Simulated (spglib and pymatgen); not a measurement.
# Cs$_{5}$Nb$_{2}$S$_{4}$Br$_{9}$ structure problem

```yaml
crystal:
  lattice:
    - [-3.85863, 5.61787, 8.49232]
    - [3.85863, -5.61787, 8.49232]
    - [3.85863, 5.61787, -8.49232]
  atoms:
    - { symbol: Cs, position: [0.43743, 0.66093, 0.77650] }
    - { symbol: Cs, position: [0.56257, 0.33907, 0.22350] }
    - { symbol: Cs, position: [0.88443, 0.66093, 0.22350] }
    - { symbol: Cs, position: [0.11557, 0.33907, 0.77650] }
    - { symbol: Cs, position: [0.50000, 0.00000, 0.50000] }
    - { symbol: Nb, position: [0.08658, 0.08658, 0.00000] }
    - { symbol: Nb, position: [0.91342, 0.91342, 0.00000] }
    - { symbol: S, position: [0.08981, 0.77032, 0.86013] }
    - { symbol: S, position: [0.91019, 0.22968, 0.13987] }
    - { symbol: S, position: [0.91019, 0.77032, 0.68051] }
    - { symbol: S, position: [0.08981, 0.22968, 0.31949] }
    - { symbol: Br, position: [0.20409, 0.44428, 0.24019] }
    - { symbol: Br, position: [0.79591, 0.55572, 0.75981] }
    - { symbol: Br, position: [0.20409, 0.96390, 0.75981] }
    - { symbol: Br, position: [0.79591, 0.03610, 0.24019] }
    - { symbol: Br, position: [0.11723, 0.87295, 0.24428] }
    - { symbol: Br, position: [0.88277, 0.12705, 0.75572] }
    - { symbol: Br, position: [0.62867, 0.87295, 0.75572] }
    - { symbol: Br, position: [0.37133, 0.12705, 0.24428] }
    - { symbol: Br, position: [0.50000, 0.50000, 0.00000] }
```

Question: Compute the reciprocal basis b1, b2, b3 (a_i·b_j = 2π δ_ij).

Answer: rows in 1/Å:
```
0.0000  0.5592  0.3699
0.8142  0.0000  0.3699
0.8142  0.5592  0.0000
```

Zone volume 0.3369 Å⁻³.

Question: How many irreducible k-points remain of a Γ-centred 8×8×8 mesh, with time reversal?

Answer: 95 of 512.

Structure: Materials Project mp-556239, relaxed with DFT. Analysis: spglib and pymatgen, 0.01 Å.
